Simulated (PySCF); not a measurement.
Gas-phase reaction: 2 AlCl3 + 2 C3H4 (propyne) → 2 Al(CH3)Cl2 + CH2Cl2 + 3 C

Computed with PySCF and rigid-rotor harmonic-oscillator thermochemistry at 1 bar. † marks an energy on the PBE0/def2-TZVP geometry and frequencies; other levels use their own. 6-31G* has spherical d functions here. Open shells (unrestricted): C (multiplicity 3, electronic degeneracy 9); the rest are closed-shell singlets. Spin-orbit splitting is ignored; it lowers the true energy and changes the entropy of C. B3LYP is the form with VWN-RPA correlation. Methyl groups turn as free rotors in Al(CH3)Cl2. Al(CH3)Cl2: computed as isolated molecules; such fragments, hydroxides, amides, oligomers or adducts are transient or little studied in the gas. The harmonic model lacks anharmonicity and excited electronic states, which grow with temperature; levels with a mode under 35 cm⁻¹ are left out.

ΔH° and ΔS° at 298 K: B3LYP/6-31G* 1948 kJ, 290 J/K; PBE0/def2-QZVP† 2009 kJ, 292 J/K; PBE0/def2-SVP† 2041 kJ, 292 J/K; PBE0/def2-TZVP 2009 kJ, 292 J/K; r2SCAN/def2-TZVP† 1995 kJ, 292 J/K.

Problem. With the heat capacities included, give log10 K (1 bar) at 1400, 1600, 1800, 2000, 2500 K from B3LYP/6-31G*, PBE0/def2-QZVP†, PBE0/def2-SVP†, PBE0/def2-TZVP, r2SCAN/def2-TZVP†.

Solution. 
```tsv
T (K)	B3LYP/6-31G*	PBE0/def2-QZVP†	PBE0/def2-SVP†	PBE0/def2-TZVP	r2SCAN/def2-TZVP†
1400	-57.1	-59.2	-60.4	-59.2	-58.7
1600	-48.0	-49.8	-50.8	-49.8	-49.3
1800	-40.9	-42.4	-43.4	-42.4	-42.0
2000	-35.2	-36.6	-37.4	-36.6	-36.2
2500	-25.0	-26.0	-26.7	-26.0	-25.7
```
